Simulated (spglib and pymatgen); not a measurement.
```cif
data_H16N8Sr4
_chemical_formula_sum 'Sr4 H16 N8'
_space_group_name_H-M_alt 'I41/amd :1'
_space_group_IT_number 141
_space_group_name_Hall 'I 4bw 2bw -1bw'
_cell_length_a 5.46748
_cell_length_b 5.46748
_cell_length_c 10.99564
_cell_angle_alpha 90.000
_cell_angle_beta 90.000
_cell_angle_gamma 90.000
loop_
_atom_site_label
_atom_site_type_symbol
_atom_site_symmetry_multiplicity
_atom_site_Wyckoff_symbol
_atom_site_fract_x
_atom_site_fract_y
_atom_site_fract_z
_atom_site_occupancy
Sr1 Sr 4 a 0.00000 0.00000 0.00000 1
H1 H 16 h 0.14710 0.00000 0.29589 1
N1 N 8 e 0.00000 0.00000 0.23815 1
```

Which lines does a powder of this crystal give with neutron radiation (λ = 1.5401 Å)?

Simulated powder pattern, neutron, λ = 1.5401 Å (kinematic, ideal powder, no thermal factors, coherent scattering alone; the 30 strongest lines at most, above 1 %, up to 2θ = 90°):

```csv
2θ (°),d (Å),I/Imax (%),hkl
18.10,4.896,94,(101)
32.54,2.749,25,(004)
32.72,2.734,58,(200)
44.35,2.040,55,(105)
46.81,1.938,76,(204)
46.95,1.933,66,(220)
50.72,1.798,33,(301)
55.42,1.656,14,(116)
55.66,1.649,41,(312)
56.19,1.635,26,(215)
56.31,1.632,7.7,(303)
58.29,1.581,73,(224)
60.78,1.522,8.6,(206)
61.34,1.510,9.9,(107)
61.68,1.502,11,(321)
63.49,1.464,20,(314)
66.56,1.403,11,(305)
66.67,1.401,14,(323)
68.15,1.374,22,(008)
68.58,1.367,25,(400)
75.51,1.258,13,(316)
75.72,1.255,39,(332)
77.67,1.228,48,(208)
77.98,1.224,42,(404)
78.08,1.223,81,(420)
80.46,1.192,17,(109)
86.86,1.120,24,(228)
87.16,1.117,100,(424)
89.31,1.096,11,(406)
89.59,1.093,40,(219)
```

Structure: Materials Project mp-696969, relaxed with DFT. Worked out with spglib and pymatgen to 0.01 Å.
